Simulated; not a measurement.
Job for the program: R-BLYP/def2-TZVPPD on CH4S (SMILES CS) with ghost functions. Files ending in .json are basis or fitting sets from the Basis Set Exchange.

Input for the program:
```yaml
crystal:
  periodic: [false, false, false]
  atoms:
    - {symbol: C, position_ang: [-0.57243057, 0.40471506, 4.56033543]}
    - {symbol: S, position_ang: [0.52123973, -0.90028766, 5.20909961]}
    - {symbol: H, position_ang: [-1.49701841, -0.01445941, 4.16891586]}
    - {symbol: H, position_ang: [-0.81057882, 1.05211185, 5.40256265]}
    - {symbol: H, position_ang: [-0.07413190, 0.99768687, 3.79561804]}
    - {symbol: H, position_ang: [0.63415533, -1.59148148, 4.06213939]}
basis:
  gaussian:
    orbitals: def2-TZVPPD.json
    ghost_atoms:
      - {symbol: P, position_ang: [0.21242881, -1.01428046, 1.20216667]}
      - {symbol: H, position_ang: [-0.99159670, -0.30691906, 0.95595690]}
      - {symbol: H, position_ang: [1.00744067, 0.15961408, 1.20616193]}
      - {symbol: H, position_ang: [0.44516401, -1.28152359, -0.17060814]}
hamiltonian:
  xc: {name: BLYP}
scf: {lower_state_search: off}
```

The head of its log:

```
Functional definition: BLYP
[...]
these checks for a lower state are left out or cut short: stability, starts, cluster_reference, orbital_swaps, neighbouring_geometries, increment
integrals: 0.18 GiB planned
1195 factors; their error is unknown
mean field: 1.21 GiB planned
mean field evaluation 1: about -11930.2353 eV, gradient 5.7e1 eV
mean field evaluation 2: about -11916.9052 eV, gradient 8.4e1 eV
```

### Question
What total energy does the run end on?

### Answer
-438.7005 hartree.
